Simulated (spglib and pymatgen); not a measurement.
**Te6Mo2W in P-6m2**

Space group P-6m2 (No. 187); a = 3.552 Å, b = 3.552 Å, c = 32.571 Å, α = 90.00°, β = 90.00°, γ = 120.00°

```tsv
atom	site	symmetry	x	y	z
Te	2h	3m.	0.3333	0.6667	0.0558
Te	2i	3m.	0.6667	0.3333	0.2870
Te	2i	3m.	0.6667	0.3333	0.1756
Mo	2h	3m.	0.3333	0.6667	0.2313
W	1e	-6m2	0.6667	0.3333	0.0000
```

Problem. Decompose the zone-centre vibrations into irreducible representations and say which are IR or Raman active.

Solution. Point group -6m2, 9 atoms in the primitive cell, 27 modes. Γ = 4A1' + 5E' + 5A2'' + 4E''. Acoustic: E' + A2''. IR active: 4E' + 4A2''. Raman active: 4A1' + 4E' + 4E''. Silent: none. (Labels as in phonopy's character tables, standard setting.)

Problem. Can this crystal be polar, piezoelectric or chiral, and how many independent tensor components has it?

Solution. 
| Quantity | Value |
|---|---|
| Point group | -6m2 |
| Centre of inversion | no |
| Chiral (Sohncke) group | no |
| Spontaneous polarisation | forbidden |
| Dielectric tensor | 2 independent; non-zero ε11, ε22, ε33 |
| Piezoelectric tensor | 1 independent; non-zero d16, d21, d22 |
| Elastic tensor | 5 independent; non-zero C11, C12, C13, C22, C23, C33, C44, C55, C66 |

(Cartesian frame: a along x, b in the xy plane; Voigt indices.)

Coordinates from mp-1025649 of the Materials Project (computed, not measured). By spglib and pymatgen, symprec 0.01 Å.
